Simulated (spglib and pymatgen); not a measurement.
Space group I-42m (No. 121); a = b = 7.964 Å, c = 17.795 Å, α = β = γ = 90.00°

| atom | site | symmetry | x | y | z |
|---|---|---|---|---|---|
| K | 4e | 2.mm | 0.0000 | 0.0000 | 0.2915 |
| K | 4c | 222. | 0.0000 | 0.5000 | 0.0000 |
| K | 4d | -4.. | 0.0000 | 0.5000 | 0.2500 |
| K | 8i | ..m | 0.1945 | 0.1945 | 0.1222 |
| K | 2b | -42m | 0.0000 | 0.0000 | 0.5000 |
| Li | 2a | -42m | 0.0000 | 0.0000 | 0.0000 |
| Mn | 8i | ..m | 0.2435 | 0.2435 | 0.3765 |
| O | 8i | ..m | 0.3019 | 0.3019 | 0.2871 |
| O | 8i | ..m | 0.3542 | 0.3542 | 0.4432 |
| O | 16j | 1 | 0.0316 | 0.2789 | 0.3863 |

Problem. How many optical modes are there at Γ, of which symmetry, and which show in IR and Raman spectra?

Solution. Point group -42m, 32 atoms in the primitive cell, 96 modes. Γ = 12A1 + 8A2 + 8B1 + 16B2 + 26E. Acoustic: B2 + E. IR active: 15B2 + 25E. Raman active: 12A1 + 8B1 + 15B2 + 25E. Silent: 8A2. (Labels as in phonopy's character tables, standard setting.)

The structure is the DFT-relaxed one (GGA, GGA+U or r2SCAN) of Materials Project entry mp-560465. Worked out with spglib and pymatgen to 0.01 Å.
